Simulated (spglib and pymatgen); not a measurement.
```cif
data_Ni4P8Zr18
_chemical_formula_sum 'Zr18 Ni4 P8'
_space_group_name_H-M_alt 'P4/mbm'
_space_group_IT_number 127
_space_group_name_Hall '-P 4 2ab'
_cell_length_a 12.04272
_cell_length_b 12.04272
_cell_length_c 3.69269
_cell_angle_alpha 90.000
_cell_angle_beta 90.000
_cell_angle_gamma 90.000
loop_
_atom_site_label
_atom_site_type_symbol
_atom_site_symmetry_multiplicity
_atom_site_Wyckoff_symbol
_atom_site_fract_x
_atom_site_fract_y
_atom_site_fract_z
_atom_site_occupancy
Zr1 Zr 2 a 0.00000 0.00000 0.00000 1
Zr2 Zr 8 j 0.10326 0.18169 0.50000 1
Zr3 Zr 4 g 0.09606 0.40394 0.00000 1
Zr4 Zr 4 h 0.38048 0.11952 0.50000 1
Ni1 Ni 4 g 0.25371 0.24629 0.00000 1
P1 P 8 i 0.22437 0.05686 0.00000 1
```

### Question
How many optical modes are there at Γ, of which symmetry, and which show in IR and Raman spectra?

### Answer
Point group 4/mmm, 30 atoms in the primitive cell, 90 modes. Γ = 7A1g + 7A2g + 7B1g + 7B2g + 7Eg + 3A1u + 6A2u + 5B1u + 2B2u + 16Eu. Acoustic: A2u + Eu. IR active: 5A2u + 15Eu. Raman active: 7A1g + 7B1g + 7B2g + 7Eg. Silent: 7A2g + 3A1u + 5B1u + 2B2u. (Labels as in phonopy's character tables, standard setting.)

The structure is the DFT-relaxed one (GGA, GGA+U or r2SCAN) of Materials Project entry mp-505278. By spglib and pymatgen, symprec 0.01 Å.
